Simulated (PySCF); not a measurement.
Isomers of H6O2Si3. Gas-phase values, no solvent. One relaxed conformer stands for each flexible species; it need not be the lowest. Strings in code marks are SMILES.

Calculation: ωB97X-D3(BJ)/def2-TZVP // B3LYP-D3(BJ)/def2-TZVP (PySCF). Delta-SCF ions had no search for a lower state. Excitations are Tamm–Dancoff values on a coarser integration grid. The basis has no diffuse functions, so Rydberg states are missing or too high.

| species | S1 excitation (TDA) (eV) | S1 oscillator strength | vertical ionisation energy (Delta-SCF) (eV) |
|---|---|---|---|
| `O1[SiH2]O[SiH2][SiH2]1` | 6.12 | 0.026 | 10.14 |
| `[SiH2]([SiH3])O[SiH]=O` (O–Si–O–Si torsion 0°, Si–O–Si–Si torsion 0°) | 5.71 | 0.001 | 10.51 |
| `O=[SiH][Si@@H](O)[SiH3]` (O–Si–Si–Si torsion 119°, Si–Si–O–H torsion -2°) | 3.80 | 0.010 | 9.77 |
| `O=[Si](O)[SiH2][SiH3]` (Si–Si–O–H torsion -178°, O–Si–Si–Si torsion -108°) | 5.11 | 0.021 | 10.03 |
| `[SiH2]1[SiH]([SiH2]O1)O` (H–O–Si–Si torsion 44°) | 4.75 | 0.004 | 9.07 |
| `O[SiH2][Si@@H]1O[SiH2]1` (H–O–Si–Si torsion 178°, O–Si–Si–Si torsion -139°) | 5.05 | 0.083 | 8.84 |
| `O=[Si]([SiH3])[SiH2]O` (Si–Si–Si–O torsion 1°, Si–Si–O–H torsion -179°) | 3.24 | 0.000 | 9.14 |
| `O[Si@@H]1O[SiH2][SiH2]1` (H–O–Si–Si torsion 179°) | 5.56 | 0.006 | 9.39 |
